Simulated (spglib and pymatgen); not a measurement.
Space group I-4 (No. 82); a = b = 6.1184 Å, c = 11.6048 Å, α = β = γ = 90.00°

| atom | site | symmetry | x | y | z |
|---|---|---|---|---|---|
| Al | 2d | -4.. | 0.5000 | 0.0000 | 0.2500 |
| In | 2a | -4.. | 0.0000 | 0.0000 | 0.0000 |
| Ag | 2c | -4.. | 0.0000 | 0.5000 | 0.2500 |
| Ag | 2b | -4.. | 0.0000 | 0.0000 | 0.5000 |
| Se | 8g | 1 | 0.2699 | 0.2342 | 0.3676 |

Compute the powder pattern for Co Kα radiation (λ = 1.79026 Å).

Simulated powder pattern, Co Kα, λ = 1.79026 Å (kinematic, ideal powder, no thermal factors, no anomalous dispersion; the 30 strongest lines at most, above 1 %, up to 2θ = 90°):

```csv
2θ (°),d (Å),I/Imax (%),hkl
17.75,5.802,1.2,(002)
19.04,5.412,4.1,(101)
23.88,4.326,2.6,(110)
29.91,3.468,100,(112)
31.78,3.270,4.1,(103)
38.63,2.706,3.0,(202)
39.28,2.663,6.0,(121)+(211)
43.61,2.410,1.9,(114)
47.24,2.234,1.8,(213)+(123)
48.72,2.170,1.5,(105)
48.89,2.163,25,(220)
50.33,2.105,46,(204)
52.93,2.009,2.3,(301)
58.38,1.835,29,(312)+(132)
60.92,1.766,13,(116)
70.34,1.554,1.8,(323)+(233)
71.63,1.530,7.6,(400)
76.21,1.451,3.3,(008)
79.52,1.400,5.9,(332)
80.49,1.385,1.2,(143)+(413)
81.60,1.370,1.6,(325)+(235)
81.75,1.368,11,(136)+(316)
```

Coordinates from mp-1228926 of the Materials Project (computed, not measured). Analysis: spglib and pymatgen, 0.01 Å.
